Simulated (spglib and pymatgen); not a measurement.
## Tl$_{2}$Ni$_{3}$S$_{2}$ in R-3m

```cif
data_Ni9S6Tl6
_chemical_formula_sum 'Tl6 Ni9 S6'
_space_group_name_H-M_alt 'R-3m :H'
_space_group_IT_number 166
_space_group_name_Hall '-R 3 2"'
_cell_length_a 5.49625
_cell_length_b 5.49625
_cell_length_c 13.83052
_cell_angle_alpha 90.000
_cell_angle_beta 90.000
_cell_angle_gamma 120.000
loop_
_atom_site_label
_atom_site_type_symbol
_atom_site_symmetry_multiplicity
_atom_site_Wyckoff_symbol
_atom_site_fract_x
_atom_site_fract_y
_atom_site_fract_z
_atom_site_occupancy
Tl1 Tl 3 a 0.00000 0.00000 0.00000 1
Tl2 Tl 3 b 0.00000 0.00000 0.50000 1
Ni1 Ni 9 e 0.00000 0.50000 0.00000 1
S1 S 6 c 0.00000 0.00000 0.22799 1
```

Q: What layers does a cut along (100) meet, and what is the surface unit cell?

A: Surface mesh 5.496 Å × 13.831 Å, angle 90.0°, area 76.02 Å². The stacking repeats (up to a lateral shift) every 1.587 Å. Layers (atoms within 0.1 Å grouped), per mesh:

```
layer  height (Å)      atoms  gap to next (Å)
-----  ----------  ---------  ---------------
1            0.00        Ni2             0.79
2            0.79  Tl2 Ni S2             0.79
```

Structure: Materials Project mp-554212, relaxed with DFT. Worked out with spglib and pymatgen to 0.01 Å.
